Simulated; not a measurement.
Input for the program: R-CCSD(T)/cc-pV(T+d)Z on C3H6OSi (SMILES C#CCO[SiH3]). Files ending in .json are basis or fitting sets from the Basis Set Exchange.

Input for the program:
```yaml
crystal:
  periodic: [false, false, false]
  atoms:
    - {symbol: C, position_ang: [2.94102455, 0.10556975, -0.77790734]}
    - {symbol: C, position_ang: [1.85611023, -0.07045675, -0.29992830]}
    - {symbol: C, position_ang: [0.55042940, -0.29992794, 0.30390550]}
    - {symbol: O, position_ang: [-0.47365140, 0.30048451, -0.47577952]}
    - {symbol: Si, position_ang: [-2.07054628, 0.24970089, -0.06343208]}
    - {symbol: H, position_ang: [3.89888063, 0.26614267, -1.20824434]}
    - {symbol: H, position_ang: [0.37905533, -1.38002945, 0.38962875]}
    - {symbol: H, position_ang: [0.54729084, 0.11346692, 1.32007770]}
    - {symbol: H, position_ang: [-2.28898903, 0.88369031, 1.26145956]}
    - {symbol: H, position_ang: [-2.54756570, -1.15434211, 0.01472731]}
    - {symbol: H, position_ang: [-2.79203859, 0.98570121, -1.11786439]}
basis:
  gaussian:
    orbitals: cc-pV_T+d_Z.json
magnetization: {spin_polarized: false}
correlation: {method: ccsd_t, electrons: outside_noble_gas}
scf: {lower_state_search: off}
```

It printed:

```
WARN dft: RAYON_NUM_THREADS=4 ignored (pool sized by the plan → 4); use --threads N
Functional definition: HF
these checks for a lower state are left out or cut short: stability, starts, cluster_reference, orbital_swaps, neighbouring_geometries, increment
integrals: 1.42 GiB planned
1402 factors; integrals over basis functions are off by at most 1.1e-3 eV
mean field: 0.86 GiB planned
mean field evaluation 1: about -13083.0688 eV, gradient 3.7e1 eV
mean field evaluation 2: about -13083.4593 eV, gradient 3.7e1 eV
mean field evaluation 4: about -13086.8580 eV, gradient 5.0e0 eV
mean field evaluation 8: about -13086.9231 eV, gradient 1.8e-1 eV
mean field -13086.92325673 eV, -480.9355590495 hartree, gradient 1.9e-6 eV, S^2 0.000000; 0 other end points of the search recorded, 0 dependent functions left out
9 core orbitals not correlated
reference -13086.92325673 eV, -480.9355590495 hartree; 14, 14 occupied and 220, 220 virtual orbitals, 1402 factors
second order -22.60428985 eV of doubles, -0.00000000 eV of singles
coupled cluster: 4.80 GiB planned
cycle   1  -22.82826649 eV  change   -2.2e-1 eV  update   1.1e-1
cycle   2  -23.48288338 eV  change   -6.5e-1 eV  update   3.4e-2
cycle   3  -23.62371930 eV  change   -1.4e-1 eV  update   1.6e-2
cycle   4  -23.61594544 eV  change    7.8e-3 eV  update   4.2e-3
cycle   5  -23.61839934 eV  change   -2.5e-3 eV  update   1.8e-3
cycle   6  -23.61960619 eV  change   -1.2e-3 eV  update   4.5e-4
cycle   7  -23.61952397 eV  change    8.2e-5 eV  update   1.5e-4
cycle   8  -23.61955524 eV  change   -3.1e-5 eV  update   4.8e-5
cycle   9  -23.61958561 eV  change   -3.0e-5 eV  update   1.7e-5
perturbative correction -1.01527192 eV, -0.0373105550 hartree
Total energy: -13111.55811426 eV, -481.8408733657 hartree
Checks for a lower state left out: stability, starts, cluster_reference, orbital_swaps, neighbouring_geometries, increment
```

The calculation finished and met its thresholds.

Cost: roughly 7 core-minutes.
